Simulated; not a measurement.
The program is run on LiMg3 (P1, 4 atoms in the cell), and the run fails. The aim is a self-consistent single point with DFT, r2SCAN, plane waves, default PAW files made with PBE.

This input was run:

Input for the program:
```yaml
crystal:
  lattice:
    - [-2.123819, 2.123819, 4.730686]
    - [2.123819, -2.123819, 4.730686]
    - [2.123819, 2.123819, -4.730686]
  atoms:
    - { symbol: Mg, position: [0.517164, 0.526975, 0.025971] }
    - { symbol: Mg, position: [0.734820, 0.231015, 0.481244] }
    - { symbol: Mg, position: [0.264261, 0.760584, 0.518919] }
    - { symbol: Li, position: [-0.016246, -0.018575, -0.026134] }
basis:
  ecutwfc: 75.0
kpoints:
  mp_grid: { grid: [5, 5, 6] }
hamiltonian:
  xc: r2scan
  pseudopotentials: { kind: paw }
scf:
  occupations: { method: methfessel_paxton, width: 0.05 }
output:
  forces: true
  eigenvalues: true
  stress: true
```

Output (repeated stretches shortened):

```
SCF iter   1: F=—  HF=-5206.154154 eV  |F-HF|=—  |Δ(HF+E_count)|=         —  Δρ=1.08e0  dr2=4.41e2  dr2_τ=3.65e0  ethr=1.77e-3  ⟨swp⟩=4.4  Hψ=5889  notcnv=0
all-band conjugate gradients solve this SCF's bands
preconditioner: auto → LDOS
SCF iter   2: F=—  HF=-4745.615188 eV  |F-HF|=—  |Δ(HF+E_count)|=    4.61e2  S|Δr|=    0.00e0  Δρ=1.42e-1  dr2=7.12e0  dr2_τ=8.49e-2  ethr=1.77e-3  ⟨swp⟩=4.6  Hψ=5851  notcnv=0  defer=32
   [... lines left out ...]
SCF iter   6: F=—  HF=-4743.169179 eV  |F-HF|=—  |Δ(HF+E_count)|=   2.57e-4  S|Δr|=    0.00e0  Δρ=1.42e-4  dr2=2.71e-5  dr2_τ=3.44e-7  ethr=2.53e-6  ⟨swp⟩=2.1  Hψ=1877  notcnv=0  defer=33
SCF iter   7: F=—  HF=-4743.169169 eV  |F-HF|=—  |Δ(HF+E_count)|=   9.49e-6  S|Δr|=    0.00e0  Δρ=2.97e-5  dr2=1.34e-6  dr2_τ=2.00e-8  ethr=8.22e-8  ⟨swp⟩=2.0  Hψ=1832  notcnv=0  defer=33
SCF iter   8: F=-4743.169169 eV  HF=-4743.169169 eV  |F-HF|=1.71e-8  |Δ(HF+E_count)|=   3.84e-7  S|Δr|=    0.00e0  Δρ=5.12e-6  dr2=3.54e-8  dr2_τ=5.74e-10  ethr=3.03e-10  ⟨swp⟩=7.7  Hψ=6751  notcnv=0
Error: refused after 8 iterations: one_centre_occupation = 2.12e0 (threshold 2.00e0); read on the Mg atom at site 1 (counted from 0), in its partial waves of l = 1. The loop had accepted its state. The figure is how many electrons the atom's PAW partial-wave expansion lays in one spin orbital inside its sphere. Of a state that the partial waves describe, at an atom whose sphere does not reach far into another's, it is at most what a level can hold: about one, and more with the corrected tetrahedra; the threshold leaves room over one. Most likely the run has filled a ghost state, a level that the dataset's projectors bind and the atom lacks (a dataset that is sound under one [...]
```

Q: What caused this, and what should be changed?

A: The fault is a basis or grid far too coarse for these potentials. The error of an incomplete plane-wave basis or grid does not cancel at such settings. To fix it, restore the cutoff that the potentials need and check convergence. The run ended without a result after 8 iterations.

The sound input it was made from differs as follows (other fixes are possible):
```diff
-basis:
-  ecutwfc: 75.0
```

With that input, the run converged in 7 iterations: free energy E − TS (on the zero of these files) -5984.2725 eV; Fermi level (on the code's own zero) 4.88 eV; pressure 0.85 GPa; largest force (vector length) 0.529 eV/Å (DFT, r2SCAN, plane waves, default PAW files made with PBE).

On the sound input: the starting cell was generated: these elements placed on a structure prototype, without a prior relaxation; it need not be a known phase or ordering of this composition. Its atoms were displaced at random. The program's pressure includes its estimate of the finite-basis (Pulay) stress.
